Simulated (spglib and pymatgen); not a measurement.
## LiP5 structure problem

Space group Pna2₁ (No. 33); a = 10.493 Å, b = 6.669 Å, c = 6.574 Å, α = β = γ = 90.00°

| atom | site | symmetry | x | y | z |
|---|---|---|---|---|---|
| Li | 4a | 1 | 0.4222 | 0.0444 | 0.0559 |
| P | 4a | 1 | 0.0849 | 0.0833 | 0.9259 |
| P | 4a | 1 | 0.0927 | 0.0963 | 0.4094 |
| P | 4a | 1 | 0.1917 | 0.9221 | 0.1672 |
| P | 4a | 1 | 0.3089 | 0.4475 | 0.1672 |
| P | 4a | 1 | 0.1307 | 0.6110 | 0.1834 |

### Question
Compute the powder pattern for Cu Kα radiation (λ = 1.54184 Å).

### Answer
Simulated powder pattern, Cu Kα, λ = 1.54184 Å (kinematic, ideal powder, no thermal factors, no anomalous dispersion; the 30 strongest lines at most, above 1 %, up to 2θ = 90°):

```tsv
2θ (°)	d (Å)	I/Imax (%)	hkl
15.75	5.628	100	(110)
16.90	5.247	7.0	(200)
18.96	4.682	15	(011)
20.78	4.275	13	(111)
21.67	4.101	22	(201)
26.74	3.334	39	(020)
27.13	3.287	6.1	(002)
28.82	3.098	15	(310)
31.26	2.861	6.2	(121)
31.52	2.838	26	(112)
32.13	2.785	42	(202)
34.18	2.623	13	(400)
34.91	2.570	51	(212)
36.82	2.441	13	(410)
37.26	2.413	45	(320)
39.44	2.285	19	(122)
42.28	2.138	12	(222)
52.68	1.737	46	(232)
53.60	1.710	42	(512)
54.07	1.696	16	(430)
55.95	1.643	14	(004)
58.51	1.578	6.7	(114)
59.91	1.544	11	(602)
61.63	1.505	7.2	(340)
63.16	1.472	9.5	(142)
63.62	1.463	6.3	(710)
68.64	1.367	6.2	(720)
69.15	1.358	11	(324)
81.57	1.180	11	(434)
89.76	1.093	6.3	(714)
```

The structure is the DFT-relaxed one (GGA, GGA+U or r2SCAN) of Materials Project entry mp-2412. By spglib and pymatgen, symprec 0.01 Å.
